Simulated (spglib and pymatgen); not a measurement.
Space group Fm-3m (No. 225); a = b = c = 12.434 Å, α = β = γ = 90.00°

```json
[
 {"atom": "Zr", "site": "24e", "symmetry": "4m.m", "x": "0.0000", "y": "0.0000", "z": "0.3047"},
 {"atom": "Ga", "site": "32f", "symmetry": ".3m", "x": "0.1219", "y": "0.1219", "z": "0.1219"},
 {"atom": "Ga", "site": "32f", "symmetry": ".3m", "x": "0.3427", "y": "0.3427", "z": "0.3427"},
 {"atom": "Rh", "site": "4a", "symmetry": "m-3m", "x": "0.0000", "y": "0.0000", "z": "0.0000"},
 {"atom": "Rh", "site": "24d", "symmetry": "m.mm", "x": "0.0000", "y": "0.2500", "z": "0.2500"}
]
```

Problem. Decompose the zone-centre vibrations into irreducible representations and say which are IR or Raman active.

Solution. Point group m-3m, 29 atoms in the primitive cell, 87 modes. Γ = 3A1g + 3Eg + 3T1g + 5T2g + 3A2u + 3Eu + 10T1u + 5T2u. Acoustic: T1u. IR active: 9T1u. Raman active: 3A1g + 3Eg + 5T2g. Silent: 3T1g + 3A2u + 3Eu + 5T2u. (Labels as in phonopy's character tables, standard setting.)

Coordinates from mp-1193205 of the Materials Project (computed, not measured). By spglib and pymatgen, symprec 0.01 Å.
